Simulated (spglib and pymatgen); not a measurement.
# Na3Fe(PO4)2 in C2/c

Space group C2/c (No. 15); a = 9.2022 Å, b = 5.0879 Å, c = 14.0740 Å, α = 90.00°, β = 92.02°, γ = 90.00°

```json
[
 {"atom": "Na", "site": "4e", "symmetry": "2", "x": "0.0000", "y": "0.0493", "z": "0.7500"},
 {"atom": "Na", "site": "8f", "symmetry": "1", "x": "0.1691", "y": "0.4586", "z": "0.1339"},
 {"atom": "Fe", "site": "4a", "symmetry": "-1", "x": "0.0000", "y": "0.0000", "z": "0.0000"},
 {"atom": "P", "site": "8f", "symmetry": "1", "x": "0.3320", "y": "0.0198", "z": "0.6127"},
 {"atom": "O", "site": "8f", "symmetry": "1", "x": "0.1714", "y": "0.1003", "z": "0.5847"},
 {"atom": "O", "site": "8f", "symmetry": "1", "x": "0.0748", "y": "0.2209", "z": "0.3851"},
 {"atom": "O", "site": "8f", "symmetry": "1", "x": "0.3907", "y": "0.1729", "z": "0.0375"},
 {"atom": "O", "site": "8f", "symmetry": "1", "x": "0.3347", "y": "0.1135", "z": "0.2099"}
]
```

### Question
Do the factor-group analysis of the Γ-point phonons.

### Answer
Point group 2/m, 28 atoms in the primitive cell, 84 modes. Γ = 19Ag + 20Bg + 22Au + 23Bu. Acoustic: Au + 2Bu. IR active: 21Au + 21Bu. Raman active: 19Ag + 20Bg. Silent: none. (Labels as in phonopy's character tables, standard setting.)

### Question
Can this crystal be polar, piezoelectric or chiral, and how many independent tensor components has it?

### Answer
| Quantity | Result |
|---|---|
| Point group | 2/m |
| Centre of inversion | yes |
| Chiral (Sohncke) group | no |
| Spontaneous polarisation | forbidden |
| Dielectric tensor | 4 independent; non-zero ε11, ε22, ε33, ε13 |
| Piezoelectric tensor | all zero |
| Elastic tensor | 13 independent; non-zero C11, C12, C13, C15, C22, C23, C25, C33, C35, C44, C46, C55, C66 |

(Cartesian frame: b along y, a along x; Voigt indices.)

The structure is the DFT-relaxed one (GGA, GGA+U or r2SCAN) of Materials Project entry mp-19028. Analysis: spglib and pymatgen, 0.01 Å.
